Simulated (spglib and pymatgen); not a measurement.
Space group Cmcm (No. 63); a = 4.145 Å, b = 14.535 Å, c = 9.301 Å, α = 90.00°, β = 90.00°, γ = 90.00°

```json
[
 {"atom": "Yb", "site": "4a", "symmetry": "2/m..", "x": "0.0000", "y": "0.0000", "z": "0.0000"},
 {"atom": "Pr", "site": "4c", "symmetry": "m2m", "x": "0.0000", "y": "0.2489", "z": "0.2500"},
 {"atom": "Se", "site": "4c", "symmetry": "m2m", "x": "0.0000", "y": "0.1089", "z": "0.7500"},
 {"atom": "Se", "site": "8f", "symmetry": "m..", "x": "0.0000", "y": "0.6406", "z": "0.0750"}
]
```

Task: List all atoms of the conventional cell.

Result: 20 atoms, in fractional coordinates:

```
atom       x       y       z
----  ------  ------  ------
Yb    0.0000  0.0000  0.0000
Yb    0.0000  0.0000  0.5000
Yb    0.5000  0.5000  0.0000
Yb    0.5000  0.5000  0.5000
Pr    0.0000  0.2489  0.2500
Pr    0.0000  0.7511  0.7500
Pr    0.5000  0.2511  0.7500
Pr    0.5000  0.7489  0.2500
Se    0.0000  0.1089  0.7500
Se    0.0000  0.8911  0.2500
Se    0.5000  0.3911  0.2500
Se    0.5000  0.6089  0.7500
Se    0.0000  0.3594  0.5750
Se    0.0000  0.3594  0.9250
Se    0.0000  0.6406  0.0750
Se    0.0000  0.6406  0.4250
Se    0.5000  0.1406  0.0750
Se    0.5000  0.1406  0.4250
Se    0.5000  0.8594  0.5750
Se    0.5000  0.8594  0.9250
```

Structure: Materials Project mp-11786, relaxed with DFT. Worked out with spglib and pymatgen to 0.01 Å.
